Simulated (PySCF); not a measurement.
Gas-phase reaction: H3SiCCH + 4 H = ethylsilane

Method: PySCF energies plus ideal-gas RRHO corrections (1 bar). † marks an energy on the PBE0/def2-TZVP geometry and frequencies; other levels use their own. MP2 and CCSD(T) freeze the core. 6-31G* has spherical d functions here. Open shells (unrestricted): H (multiplicity 2); the rest are closed-shell singlets. MP2 isn't extrapolated to the basis-set limit; its ΔH°(298 K) is -1065.8 kJ in def2-SVP and -1089.7 kJ in def2-TZVPP. CCSD(T) isn't extrapolated to the basis-set limit; its ΔH°(298 K) is -1110.6 kJ in def2-SVP and -1133.9 kJ in def2-TZVPP. The harmonic model lacks anharmonicity and excited electronic states, which grow with temperature; levels with a mode under 35 cm⁻¹ are left out. Internal rotation in ethylsilane is treated as a harmonic vibration of one conformer, which makes the entropy rough.

ΔH° and ΔS° at 298 K: BLYP/def2-TZVP† -1099 kJ, -429 J/K; CCSD(T)/def2-SVP† -1111 kJ, -429 J/K; CCSD(T)/def2-TZVPP† -1134 kJ, -429 J/K; HF/6-31G* -930 kJ, -428 J/K; MP2/def2-TZVPP† -1090 kJ, -429 J/K; PBE0/def2-SVP† -1152 kJ, -429 J/K.

Problem. With the heat capacities included, give log10 K (1 bar) at 600, 800, 1200, 1800, 2000 K from BLYP/def2-TZVP†, CCSD(T)/def2-SVP†, CCSD(T)/def2-TZVPP†, HF/6-31G*, MP2/def2-TZVPP†, PBE0/def2-SVP†.

Solution. 
```json
[
 {"T (K)": "600", "BLYP/def2-TZVP†": "72.6", "CCSD(T)/def2-SVP†": "73.6", "CCSD(T)/def2-TZVPP†": "75.7", "HF/6-31G*": "58.0", "MP2/def2-TZVPP†": "71.8", "PBE0/def2-SVP†": "77.3"},
 {"T (K)": "800", "BLYP/def2-TZVP†": "48.3", "CCSD(T)/def2-SVP†": "49.0", "CCSD(T)/def2-TZVPP†": "50.5", "HF/6-31G*": "37.2", "MP2/def2-TZVPP†": "47.7", "PBE0/def2-SVP†": "51.7"},
 {"T (K)": "1200", "BLYP/def2-TZVP†": "23.7", "CCSD(T)/def2-SVP†": "24.2", "CCSD(T)/def2-TZVPP†": "25.2", "HF/6-31G*": "16.3", "MP2/def2-TZVPP†": "23.3", "PBE0/def2-SVP†": "26.0"},
 {"T (K)": "1800", "BLYP/def2-TZVP†": "7.3", "CCSD(T)/def2-SVP†": "7.6", "CCSD(T)/def2-TZVPP†": "8.3", "HF/6-31G*": "2.3", "MP2/def2-TZVPP†": "7.0", "PBE0/def2-SVP†": "8.8"},
 {"T (K)": "2000", "BLYP/def2-TZVP†": "4.0", "CCSD(T)/def2-SVP†": "4.3", "CCSD(T)/def2-TZVPP†": "4.9", "HF/6-31G*": "-0.5", "MP2/def2-TZVPP†": "3.7", "PBE0/def2-SVP†": "5.4"}
]
```
